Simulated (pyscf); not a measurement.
9 silicon, germanium or tin steps of one kind (four-centre exchange, closed-shell): barrier in kJ/mol, from the separated reactants or the lowest minimum found. Single points on ωB97X-D3(BJ)/def2-SVP structures (PySCF, gas phase). Functionals in def2-TZVP; the last column is ωB97M-D3(BJ)/def2-TZVP. Rows were drawn at random from the steps of this kind and element class whose saddle was verified and whose references are stable.

```csv
step,PBE,r²SCAN,PBE0-D3(BJ),ωB97M-D3(BJ)
F–SiH₂–O–SiH₃ + F–CH₂–F -> F–SiH(F)–O–SiH₃ + H₃C–F,238.8,245.5,264.7,266.4
H₃Si–PH–SiH₃ + SiH₄ → H₃Si–P(SiH₃)–SiH₃ + H₂,212.0,226.7,223.0,260.1
H₃Ge–AsH₂ + SiH₄ -> H₃Si–AsH–GeH₃ + H₂,226.7,237.0,233.1,264.1
H₃Si–GeH₃ + H₂O → SiH₄ + HO–GeH₃,177.6,191.9,192.2,202.6
H₃Si–PH₂ + SiH₄ → H₃Si–PH–SiH₃ + H₂,212.5,229.8,228.5,266.4
H₃Si–O–SiH₂–Cl + H₂O → HO–SiH₂–O–SiH₃ + HCl,64.7,64.2,64.7,68.5
H₃Sn–SnH₃ + HBr → Br–SnH₂–SnH₃ + H₂,86.7,91.4,95.1,119.5
H₂N–SiH(F)–SiH₃ + H₂ -> H₂N–SiH₂–F + SiH₄,265.5,275.8,275.6,292.5
H₃C–Sn(Cl)(Cl)–Cl + HCl → CH₄ + Cl–Sn(Cl)(Cl)–Cl,128.3,128.4,133.1,154.5
```

Differences from the last column (kJ/mol): PBE: mean -31.3, median -27.6, mean size 31.3, lower in 9 of 9; r²SCAN: mean -22.7, median -26.2, mean size 22.7, lower in 9 of 9; PBE0-D3(BJ): mean -20.5, median -21.5, mean size 20.5, lower in 9 of 9. PBE is closest for row 6 (3.9 kJ/mol apart) and farthest for row 5 (53.9 kJ/mol). PBE, r²SCAN and M06-2X carry no added dispersion term. The last column is a level with limits of its own. Each barrier is that of the saddle found. Elements up to Kr have no core potential and no relativistic terms here. Elements past Kr carry the def2 core potentials, without spin-orbit coupling.
